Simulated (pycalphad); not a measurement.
# Effect of Al content in Mg-Al

CALPHAD calculation (pycalphad, COST 507 light-alloy database (1999)), 1 atm. The data set is of 1999 and partly superseded. Phase fractions are per mole of atoms.

```csv
alloy,liquidus (K),first solid,solidus (K),phases at 575 K
Mg-0.16Al (at.%),922,hcp,920,hcp 1.00
Mg-0.65Al (at.%),919,hcp,911,hcp 1.00
Mg-0.97Al (at.%),[?],hcp,[?],hcp 1.00
Mg-1.3Al (at.%),916,hcp,898,hcp 1.00
Mg-1.95Al (at.%),912,hcp,885,hcp 1.00
```

Problem. Fill in the missing entries.

Solution. 
- Mg-0.97Al (at.%), liquidus (K): 917
- Mg-0.97Al (at.%), solidus (K): 904
